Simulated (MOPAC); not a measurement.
Input file for MOPAC: AM1 on CH6Si2 (SMILES C[Si][SiH3]), a point of a torsion scan.

```
AM1 1SCF PRECISE CHARGE=0 THREADS=1
CH6Si2

C      1.73845022 1    -0.07994257 1     0.03814483 1
Si     0.33817614 1     0.64038933 1    -1.07734925 1
Si    -1.61306186 1     0.13681598 1     0.03183171 1
H      1.61586074 1    -1.15487373 1     0.16494428 1
H      2.72658101 1     0.08458127 1    -0.38729120 1
H      1.73504514 1     0.36857473 1     1.03114472 1
H     -1.89511734 1     0.18223062 1     1.47727971 1
H     -2.05430746 1    -1.21181663 1    -0.37120238 1
H     -2.62302155 1     1.05108604 1    -0.53606930 1
```

The log:

```
*******************************************************************************
 **                                                                           **
 **                              MOPAC v23.2.5                                **
 **                                                                           **
 *******************************************************************************
 ** MOPAC's Digital Object Identifier: https://doi.org/10.5281/zenodo.6511958 **
 **                                                                           **
 ** Please cite the open-source release paper for use of this MOPAC version:  **
 ** J. E. Moussa and J. J. P. Stewart (2026)                                  **
 ** MOPAC: An open-source semiempirical molecular orbital program             **
 ** J. Open Source Softw., 11(119), 8025, https://doi.org/10.21105/joss.08025 **
 *******************************************************************************

                              AM1 CALCULATION RESULTS

 *******************************************************************************
 *  AM1        - The AM1 Hamiltonian to be used
 *
 *
 *
 *                 CHARGE ON SYSTEM = 0
 *
 *
 *
 *  PRECISE    - TIGHTER CRITERIA TO BE USED
 *  1SCF       - DO 1 SCF AND THEN STOP
 *  THREADS=1  - MULTI-THREADING NOT USED
 *  T=         - A TIME OF 172800.0 SECONDS REQUESTED
 *  DUMP=N     - RESTART FILE WRITTEN EVERY 7200.0 SECONDS REQUESTED
 *******************************************************************************
AM1 1SCF PRECISE CHARGE=0 THREADS=1
 CH6Si2

   ATOM   CHEMICAL          X               Y               Z
  NUMBER   SYMBOL      (ANGSTROMS)     (ANGSTROMS)     (ANGSTROMS)

     1       C          1.73845022  *  -0.07994257  *   0.03814483  *
     2      Si          0.33817614  *   0.64038933  *  -1.07734925  *
     3      Si         -1.61306186  *   0.13681598  *   0.03183171  *
     4       H          1.61586074  *  -1.15487373  *   0.16494428  *
     5       H          2.72658101  *   0.08458127  *  -0.38729120  *
     6       H          1.73504514  *   0.36857473  *   1.03114472  *
     7       H         -1.89511734  *   0.18223062  *   1.47727971  *
     8       H         -2.05430746  *  -1.21181663  *  -0.37120238  *
     9       H         -2.62302155  *   1.05108604  *  -0.53606930  *



          CARTESIAN COORDINATES

    NO.       ATOM           X           Y           Z

     1         C          1.7385     -0.0799      0.0381
     2        Si          0.3382      0.6404     -1.0773
     3        Si         -1.6131      0.1368      0.0318
     4         H          1.6159     -1.1549      0.1649
     5         H          2.7266      0.0846     -0.3873
     6         H          1.7350      0.3686      1.0311
     7         H         -1.8951      0.1822      1.4773
     8         H         -2.0543     -1.2118     -0.3712
     9         H         -2.6230      1.0511     -0.5361

  H: (AM1): M.J.S. DEWAR ET AL, J. AM. CHEM. SOC. 107 3902-3909 (1985)
  C: (AM1): M.J.S. DEWAR ET AL, J. AM. CHEM. SOC. 107 3902-3909 (1985)
 Si: (AM1): M.J.S.DEWAR, C. JIE, ORGANOMETALLICS, 6, 1486-1490 (1987).

           Empirical Formula: C H6 Si2  =     9 atoms



      MOLECULAR POINT GROUP   :   C1


      RHF CALCULATION, NO. OF DOUBLY OCCUPIED LEVELS = 9


 -------------------------------------------------------------------------------
 AM1 1SCF PRECISE CHARGE=0 THREADS=1
 CH6Si2



     1SCF WAS SPECIFIED, SO BFGS WAS NOT USED
     SCF FIELD WAS ACHIEVED


                              AM1 CALCULATION
                                                       MOPAC v23.2.5 Linux




          FINAL HEAT OF FORMATION =         65.55472 KCAL/MOL =     274.28094 KJ/MOL


          COSMO AREA              =        130.50 SQUARE ANGSTROMS
          COSMO VOLUME            =        125.84 CUBIC ANGSTROMS

          IONIZATION POTENTIAL    =          7.846385 EV
          HOMO LUMO ENERGIES (EV) =         -7.846 -1.523
          NO. OF FILLED LEVELS    =          9
          MOLECULAR WEIGHT        =         74.2294         POINT GROUP:  C1

          MOLECULAR DIMENSIONS (Angstroms)

            Atom       Atom       Distance
            H     9    H     5     5.43825
            H     7   Si     2     2.74577
            H     8    H     6     2.52375


          SCF CALCULATIONS        =          1





   ATOM   CHEMICAL          X               Y               Z
  NUMBER   SYMBOL      (ANGSTROMS)     (ANGSTROMS)     (ANGSTROMS)

     1       C          1.73845022  *  -0.07994257  *   0.03814483  *
     2      Si          0.33817614  *   0.64038933  *  -1.07734925  *
     3      Si         -1.61306186  *   0.13681598  *   0.03183171  *
     4       H          1.61586074  *  -1.15487373  *   0.16494428  *
     5       H          2.72658101  *   0.08458127  *  -0.38729120  *
     6       H          1.73504514  *   0.36857473  *   1.03114472  *
     7       H         -1.89511734  *   0.18223062  *   1.47727971  *
     8       H         -2.05430746  *  -1.21181663  *  -0.37120238  *
     9       H         -2.62302155  *   1.05108604  *  -0.53606930  *

                             CARTESIAN COORDINATES

   1    C        1.738450220    -0.079942570     0.038144830
   2   Si        0.338176140     0.640389330    -1.077349250
   3   Si       -1.613061860     0.136815980     0.031831710
   4    H        1.615860740    -1.154873730     0.164944280
   5    H        2.726581010     0.084581270    -0.387291200
   6    H        1.735045140     0.368574730     1.031144720
   7    H       -1.895117340     0.182230620     1.477279710
   8    H       -2.054307460    -1.211816630    -0.371202380
   9    H       -2.623021550     1.051086040    -0.536069300


           Empirical Formula: C H6 Si2  =     9 atoms



      MOLECULAR POINT GROUP   :   C1


                  EIGENVALUES
 -29.02394 -15.49352 -13.96329 -13.94068 -13.10162 -12.15928 -12.13448 -10.44531
  -7.84638  -1.52296  -0.38232   1.46761   1.49813   1.73094   2.63866   4.20221
   4.30076   5.13425


              NET ATOMIC CHARGES AND DIPOLE CONTRIBUTIONS

  ATOM NO.   TYPE          CHARGE      No. of ELECS.   s-Pop       p-Pop
    1          C          -0.581563        4.5816     1.27189     3.30968
    2         Si           0.601314        3.3987     1.55036     1.84832
    3         Si          -0.057127        4.0571     0.96034     3.09678
    4          H           0.093745        0.9063     0.90625
    5          H           0.096941        0.9031     0.90306
    6          H           0.093583        0.9064     0.90642
    7          H          -0.086653        1.0867     1.08665
    8          H          -0.082907        1.0829     1.08291
    9          H          -0.077332        1.0773     1.07733
 DIPOLE           X         Y         Z       TOTAL
 POINT-CHG.     1.921     1.737    -3.137     4.068
 HYBRID        -0.439    -2.183     3.844     4.443
 SUM            1.482    -0.446     0.707     1.702


          ATOMIC ORBITAL ELECTRON POPULATIONS

     Atom    s        px        py        pz
    1  C   1.27189   1.14495   1.06423   1.10050
    2 Si   1.55036   0.65180   0.29291   0.90361
    3 Si   0.96034   1.18896   0.94646   0.96136
    4  H   0.90625
    5  H   0.90306
    6  H   0.90642
    7  H   1.08665
    8  H   1.08291
    9  H   1.07733

 **********************
 *                    *
 * JOB ENDED NORMALLY *
 *                    *
 **********************




 == MOPAC DONE ==
```

The run finished.

Cost: roughly 0.020 core-seconds.
